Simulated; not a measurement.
Output of an unnamed-code run (abridged):

```
WARN dft: RAYON_NUM_THREADS=1 ignored (pool sized by the plan → 1); use --threads N
Pseudopotentials: kind: paw
Pseudopotential: Te, paw, valence charge 16
Pseudopotential: Y, paw, valence charge 11
Pseudopotential: Ba, paw, valence charge 10
Crystal: 28 atoms, lattice volume = 978.616 Å³
Basis set: ecut = 420.4159175005146 eV, 19147 PW (Γ), exchange–correlation on 192×60×216 points (8 copies of the dense FFT grid, shifted against one another)
Bands: 231, of which v1, the nominal top of the filled ones, is band 192 counted from 1 (191 counted from 0)
Symmetry: 1 space group operations
Space group: P1 (ITA 1), of the structure as read, at distance tolerance 9.9e-5 Å
k-points: 2 of 3 (time reversal used)
PAW frozen core: Te, regenerated for the run's functional, and the local potential with it
PAW frozen core: Y, regenerated for the run's functional, and the local potential with it
PAW frozen core: Ba, regenerated for the run's functional, and the local potential with it
Initial density: superposition of atomic densities (neutral atoms: chi_scale 0, normalization atom), corrected by the library's trained network
Initial wavefunctions: pseudopotential atomic-orbital guess
Eigensolver: davidson
Functional: x = pbesol(κ = 0.804, μ = 0.12345679012345678), c = pbesol(β = 0.046)
SCF iter   1: F=—  HF=-164279.375880 eV  |F-HF|=—  |Δ(HF+E_count)|=         —  Δρ=2.44e-3  dr2=9.72e-2  ethr=1.77e-3  ⟨swp⟩=7.0  Hψ=1728  notcnv=0
all-band conjugate gradients solve this SCF's bands
preconditioner: auto → Resta (q_TF=auto, 2.334 Å⁻¹)
SCF iter   2: F=—  HF=-164279.376674 eV  |F-HF|=—  |Δ(HF+E_count)|=   7.82e-4  S|Δr|=   3.26e-5  Δρ=1.33e-3  dr2=2.23e-2  ethr=2.53e-5  ⟨swp⟩=2.0  Hψ=731  notcnv=0
SCF iter   3: F=—  HF=-164279.376696 eV  |F-HF|=—  |Δ(HF+E_count)|=   2.04e-5  S|Δr|=   3.47e-6  Δρ=6.31e-4  dr2=4.35e-3  ethr=5.81e-6  ⟨swp⟩=2.0  Hψ=510  notcnv=0
SCF iter   4: F=—  HF=-164279.377667 eV  |F-HF|=—  |Δ(HF+E_count)|=   9.71e-4  S|Δr|=   1.39e-7  Δρ=1.25e-4  dr2=2.05e-4  ethr=1.13e-6  ⟨swp⟩=2.0  Hψ=542  notcnv=0
SCF iter   5: F=—  HF=-164279.377755 eV  |F-HF|=—  |Δ(HF+E_count)|=   8.74e-5  S|Δr|=   9.57e-8  Δρ=3.61e-5  dr2=3.04e-5  ethr=5.35e-8  ⟨swp⟩=2.5  Hψ=797  notcnv=0
SCF iter   6: F=—  HF=-164279.378306 eV  |F-HF|=—  |Δ(HF+E_count)|=   5.51e-4  S|Δr|=   5.02e-7  Δρ=1.19e-5  dr2=5.92e-6  ethr=7.92e-9  ⟨swp⟩=2.0  Hψ=654  notcnv=0
SCF iter   7: F=—  HF=-164279.378306 eV  |F-HF|=—  |Δ(HF+E_count)|=   2.63e-7  S|Δr|=   2.52e-8  Δρ=4.33e-6  dr2=4.72e-7  ethr=1.54e-9  ⟨swp⟩=2.0  Hψ=510  notcnv=0
SCF iter   8: F=-164279.378306 eV  HF=-164279.378306 eV  |F-HF|=1.69e-8  |Δ(HF+E_count)|=   1.24e-7  S|Δr|=   5.00e-8  Δρ=1.52e-6  dr2=5.62e-8  ethr=2.60e-11  ⟨swp⟩=13.0  Hψ=2395  notcnv=0
Mixer restart at iter 8: flushing history
SCF iter   9: F=—  HF=-164279.378379 eV  |F-HF|=—  |Δ(HF+E_count)|=         —  Δρ=5.27e-7  dr2=1.02e-8  ethr=1.46e-11  ⟨swp⟩=2.0  Hψ=782  notcnv=0
SCF iter  10: F=-164279.378379 eV  HF=-164279.378379 eV  |F-HF|=4.83e-9  |Δ(HF+E_count)|=   1.05e-9  S|Δr|=  3.37e-10  Δρ=3.12e-7  dr2=6.02e-9  ethr=2.66e-12  ⟨swp⟩=4.0  Hψ=1178  notcnv=0
SCF 1 converged in 10 iterations: F = -164279.378379 eV  dr2 = 6.02e-9
SCF converged after 10 iterations
Stability not checked (fill_not_monotonic)
Free energy (F): -164279.378379 eV
F+E_penalty+E_count: -164279.378380 eV  (lagrangian_ev)
Harris-Foulkes:  -164279.378379 eV  (|F-HF|=4.83e-9)
Internal energy: -164279.378379 eV  (E = F + TS)
E sigma→0 (E₀):  -164279.378379 eV
Fermi energy:    8.830292 eV
Smearing:        width narrowed from 0.2721 eV (input) to 0.2260 eV after iteration 8, whose occupations did not sum to the number of electrons (Fermi level in …
Step filling:    the computed levels leave a gap of 1.8861 eV = 8.3 smearing widths
--- Per-component energies (eV) ---
  E_band       = -5387.300983
  E_kinetic    = 6009.875472
  E_local      = -28680.358276  (includes V_loc(G=0)·N_el)
  E_nonlocal   = -4276.139718
  E_hartree    = 16026.837955
  E_xc         = -4025.727871
  E_vxc        = -3809.118203  (∫ρ·V_xc dr)
  E_paw        = -116113.840723  (= ΣΔE_a)
  E_vpaw       = -6685.235461  (= ΣTr[D̂ρ^β])
  E_aug_tail   = -0.002871  (compensation charges beyond the density's cutoff)
  E_ewald      = -33227.815305
  E_core_change = 7.792958  (= ΣΔE_core)
  E_smearing   = 0.000000  (= −TS)
  E_closure    = -0.000000  (closes the sum)
  E_count      = -0.000000  (occupations off the electron count; not in F)
  Σ components = -164279.378379   (vs F -164279.378379, Δ=0.00e0)
--- Forces (eV/Å), atoms counted from 1 ---
  atom   1  Te     0.11404787     0.01442568    -0.28268213
  atom   2  Te     0.02287420     0.03900201     0.11912931
  atom   3  Te     0.01272076     0.08421690     0.02449892
  atom   4  Te     0.01176857    -0.04158208     0.02980091
  atom   5  Y     -0.28628248    -0.15332716    -0.15969926
  atom   6  Y     -0.11826652    -0.05571122     0.22451663
   [... 17 lines left out ...]
  atom  24  Te     0.07343399    -0.08175652     0.01014056
  atom  25  Ba    -0.07276400    -0.04509185     0.15521631
  atom  26  Ba     0.07545625    -0.05119504    -0.12464632
  atom  27  Ba    -0.11354157    -0.00294246     0.01340969
  atom  28  Ba     0.03075559    -0.04185396     0.01767446
  max |Σ_I F_I| component: 4.58e-6 eV/Å
--- Stress (GPa, compression-positive) ---
       -0.989054       0.068551       0.032711
        0.068551      -1.328080       0.037396
        0.032711       0.037396      -0.711942
  P = ⅓ Tr σ = -1.0097 GPa (-10.097 kbar)
  The stress holds the Pulay correction. Without it, at fixed plane waves, as pw.x and ABINIT print it: P = -1.0239 GPa
--- Band table (eV) ---
  k-point 0: bands = ["-34.6526", "-34.6325", "-34.6177", "-34.6071", "-34.4946", "-34.4415", "-34.4074", "-34.3376", "-27.6455", "-27.6412", "-27.6353", "-27.6346", "-27.6303", "-27.6212", "-27.6193", "-27.6188", "-27.6169", "-27.6159", "-27.6124", [...]
  k-point 1: bands = ["-34.6518", "-34.6317", "-34.6169", "-34.6063", "-34.4938", "-34.4407", "-34.4065", "-34.3368", "-27.6453", "-27.6410", "-27.6350", "-27.6339", "-27.6296", "-27.6213", "-27.6194", "-27.6183", "-27.6171", "-27.6160", "-27.6123", [...]
```

The structure:

```xyz
28
Lattice="13.6460 0.0000 0.0000 0.0000 4.4430 0.0000 0.0000 0.0000 16.1410" Properties=species:S:1:pos:R:3 pbc="T T T"
Te     6.4368     1.1294    12.6643
Te     0.3704     3.3288     4.5824
Te    13.2935     1.0991    11.5563
Te     7.1850     3.3296     3.4923
Y      1.1286     1.1296     6.5276
Y      5.7260     3.3610    14.5685
Y      7.9774     1.0900     1.5815
Y     12.5984     3.3482     9.6462
Te     3.9914     1.1188     5.4586
Te     2.7935     3.3331    13.5470
Te    10.8133     1.1093     2.6229
Te     9.6342     3.3405    10.6506
Y      7.6250     1.0926     9.8077
Y     12.8406     3.3476     1.8053
Y      0.8036     1.0807    14.3685
Y      6.0164     3.3129     6.3076
Te     5.0530     1.1259     0.4477
Te     1.7809     3.3060     8.5052
Te    11.8753     1.0906     7.5840
Te     8.5489     3.3320    15.6889
Te     1.2665     1.1049     1.2527
Te     5.5643     3.3472     9.2934
Te     8.0376     1.0734     6.8165
Te    12.3757     3.3406    14.9247
Ba     3.2756     1.1243    10.7776
Ba     3.5638     3.3587     2.7548
Ba    10.0885     1.1176    13.4003
Ba    10.3798     3.3297     5.3409
```

Problem. Reconstruct the input of this run.

Solution. Other spellings and defaults could give the same log, and not every line can be read from it. The input that was run (DFT, PBEsol, plane waves, default PAW files made with PBE):

Input for the unnamed code:
```yaml
# Ba(YTe2)2
crystal:
  lattice:
    - [13.646000, 0.000000, 0.000000]
    - [0.000000, 4.443000, 0.000000]
    - [0.000000, 0.000000, 16.141000]
  atoms:
    - { symbol: Te, position_ang: [6.436845, 1.129379, 12.664325] }
    - { symbol: Te, position_ang: [0.370421, 3.328776, 4.582381] }
    - { symbol: Te, position_ang: [13.293524, 1.099078, 11.556310] }
    - { symbol: Te, position_ang: [7.185001, 3.329589, 3.492315] }
    - { symbol: Y, position_ang: [1.128647, 1.129637, 6.527614] }
    - { symbol: Y, position_ang: [5.725957, 3.361050, 14.568479] }
    - { symbol: Y, position_ang: [7.977370, 1.089966, 1.581511] }
    - { symbol: Y, position_ang: [12.598383, 3.348183, 9.646233] }
    - { symbol: Te, position_ang: [3.991373, 1.118783, 5.458580] }
    - { symbol: Te, position_ang: [2.793459, 3.333068, 13.546996] }
    - { symbol: Te, position_ang: [10.813268, 1.109315, 2.622880] }
    - { symbol: Te, position_ang: [9.634172, 3.340505, 10.650607] }
    - { symbol: Y, position_ang: [7.625044, 1.092560, 9.807659] }
    - { symbol: Y, position_ang: [12.840558, 3.347592, 1.805258] }
    - { symbol: Y, position_ang: [0.803613, 1.080706, 14.368541] }
    - { symbol: Y, position_ang: [6.016399, 3.312870, 6.307564] }
    - { symbol: Te, position_ang: [5.053032, 1.125852, 0.447719] }
    - { symbol: Te, position_ang: [1.780926, 3.305956, 8.505242] }
    - { symbol: Te, position_ang: [11.875322, 1.090565, 7.583994] }
    - { symbol: Te, position_ang: [8.548878, 3.332032, 15.688907] }
    - { symbol: Te, position_ang: [1.266458, 1.104947, 1.252655] }
    - { symbol: Te, position_ang: [5.564279, 3.347241, 9.293439] }
    - { symbol: Te, position_ang: [8.037617, 1.073442, 6.816506] }
    - { symbol: Te, position_ang: [12.375748, 3.340563, 14.924663] }
    - { symbol: Ba, position_ang: [3.275627, 1.124341, 10.777556] }
    - { symbol: Ba, position_ang: [3.563803, 3.358713, 2.754849] }
    - { symbol: Ba, position_ang: [10.088488, 1.117552, 13.400274] }
    - { symbol: Ba, position_ang: [10.379803, 3.329735, 5.340928] }
basis:
  ecutwfc: 30.9 Ry
kpoints:
  mp_grid: { grid: [1, 3, 1], shift: [0.5, 0.5, 0.5] }
hamiltonian:
  xc: pbesol
  pseudopotentials: { kind: paw }
scf:
  occupations: { method: cold, width: 0.02 Ry }
output:
  forces: true
  eigenvalues: true
  stress: true
```

The starting cell comes from a database of published, mostly measured structures (it also holds non-ambient and calculated ones), without a prior relaxation at this level. Its atoms were displaced at random from the sites of space group no. 62. Spin-orbit coupling is off. The unnamed code's pressure includes its estimate of the finite-basis (Pulay) stress. The shifted mesh does not hold Γ, so a gap read on it misses any band edge there.

The unnamed code is an electronic-structure program.
